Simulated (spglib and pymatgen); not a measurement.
```cif
data_Mn2O12Sr4W2
_chemical_formula_sum 'Sr4 Mn2 W2 O12'
_space_group_name_H-M_alt 'P21/c'
_space_group_IT_number 14
_space_group_name_Hall '-P 2ybc'
_cell_length_a 5.74660
_cell_length_b 5.79004
_cell_length_c 9.94955
_cell_angle_alpha 90.000
_cell_angle_beta 125.204
_cell_angle_gamma 90.000
loop_
_space_group_symop_operation_xyz
  'x, y, z'
  '-x, -y, -z'
  '-x, y+1/2, -z+1/2'
  'x, -y+1/2, z+1/2'
loop_
_atom_site_label
_atom_site_type_symbol
_atom_site_symmetry_multiplicity
_atom_site_Wyckoff_symbol
_atom_site_fract_x
_atom_site_fract_y
_atom_site_fract_z
_atom_site_occupancy
Sr1 Sr 4 e 0.24470 0.03220 0.25070 1
Mn1 Mn 2 b 0.50000 0.50000 0.50000 1
W1 W 2 c 0.00000 0.00000 0.50000 1
O1 O 4 e 0.16110 0.27020 0.46200 1
O2 O 4 e 0.76500 0.29820 0.03440 1
O3 O 4 e 0.30450 0.48290 0.23550 1
```

Task: Decompose the zone-centre vibrations into irreducible representations and say which are IR or Raman active.

Result: Point group 2/m, 20 atoms in the primitive cell, 60 modes. Γ = 12Ag + 12Bg + 18Au + 18Bu. Acoustic: Au + 2Bu. IR active: 17Au + 16Bu. Raman active: 12Ag + 12Bg. Silent: none. (Labels as in phonopy's character tables, standard setting.)

Coordinates from mp-19315 of the Materials Project (computed, not measured). Analysis: spglib and pymatgen, 0.01 Å.
